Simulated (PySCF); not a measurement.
Gas-phase reaction: BCl₃ + 2 HF = BH₂F + F + 3 Cl

Computed with PySCF and rigid-rotor harmonic-oscillator thermochemistry at 1 bar. † marks an energy on the PBE0/def2-TZVP geometry and frequencies; other levels use their own. CCSD(T) freezes the core. 6-31G* has spherical d functions here. Open shells (unrestricted): F (multiplicity 2, electronic degeneracy 6), Cl (multiplicity 2, electronic degeneracy 6); the rest are closed-shell singlets. Spin-orbit splitting is ignored; it lowers the true energy and changes the entropy of F, Cl. B3LYP is the form with VWN-RPA correlation. BH₂F: computed as isolated molecules; such fragments, hydroxides, amides, oligomers or adducts are transient or little studied in the gas. CCSD(T) isn't extrapolated to the basis-set limit; its ΔH°(298 K) is 976.8 kJ in def2-SVP and 1046.5 kJ in def2-TZVPP. The harmonic model lacks anharmonicity and excited electronic states, which grow with temperature; levels with a mode under 35 cm⁻¹ are left out.

```csv
level,"ΔE electronic, kJ","ΔH°(298 K), kJ","ΔS°(298 K), J/K","ΔG°(600 K), kJ"
B3LYP/6-31G*,920,917,250,767
CCSD(T)/def2-TZVPP†,1054,1047,251,896
HF/def2-TZVP†,675,668,251,517
M06-2X/def2-TZVP†,1074,1066,251,916
ωB97M-V/def2-TZVP†,1085,1077,251,927
```
ΔH° is lowest at HF/def2-TZVP† and highest at ωB97M-V/def2-TZVP†. No reference value is set beside these.
